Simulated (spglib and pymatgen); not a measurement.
This cell was written in a non-standard basis with a shifted origin.

```
CELL_PARAMETERS angstrom
      0.00000     0.00000    10.23709
      4.09961    -4.09961     5.11854
     -4.09961    12.29882    -5.11854
ATOMIC_POSITIONS crystal
  Be 0.26834 0.20474 0.82890
  Be 0.76834 0.20474 0.82890
  H  0.16417 0.98649 0.17495
  H  0.34204 0.56931 0.10499
  H  0.66417 0.73009 0.91855
  H  0.78286 0.60229 0.48285
  H  0.43052 0.84017 0.55281
  H  0.52646 0.80719 0.17495
  H  0.59987 0.42299 0.48285
  H  0.09987 0.67939 0.73925
  H  0.91855 0.85605 0.01651
  H  0.84204 0.10561 0.64129
  H  0.93052 0.30387 0.01651
  H  0.88225 0.46495 0.55281
  H  0.41855 0.94453 0.10499
  H  0.38225 0.55343 0.64129
  H  0.02646 0.37149 0.73925
  H  0.28286 0.03799 0.91855
  O  0.82242 0.69550 0.58986
  O  0.51684 0.33515 0.12141
  O  0.45330 0.75782 0.58986
  O  0.95330 0.02802 0.86006
  O  0.74542 0.38146 0.79774
  O  0.01684 0.58803 0.37429
  O  0.72733 0.40647 0.28351
  O  0.35474 0.07433 0.53639
  O  0.24542 0.65166 0.06794
  O  0.85474 0.82145 0.28351
  O  0.97445 0.16511 0.53639
  O  0.55222 0.71398 0.06794
  O  0.22733 0.24437 0.12141
  O  0.32242 0.90338 0.79774
  O  0.05222 0.50610 0.86006
  O  0.47445 0.00301 0.37429
  S  0.51834 0.70474 0.32890
  S  0.01834 0.70474 0.32890
```

Determine the space group and list the independent atoms.

Tetragonal, point group -42m, Pearson symbol tI72; the primitive cell holds 36 atoms. Sites, in one of the equivalent choices of origin:

Space group I-4c2 (No. 120); a = b = 8.199 Å, c = 10.237 Å, α = β = γ = 90.00°

```csv
atom,site,symmetry,x,y,z
Be,4b,-4..,0.0000,0.0000,0.0000
H,16i,1,0.2178,0.1282,0.1137
H,16i,1,0.0442,0.2319,0.1179
S,4c,-4..,0.0000,0.5000,0.2500
O,16i,1,0.1039,0.1351,0.0810
O,16i,1,0.4190,0.1264,0.1674
```

Coordinates from mp-1183513 of the Materials Project (computed, not measured). Worked out with spglib and pymatgen to 0.01 Å.
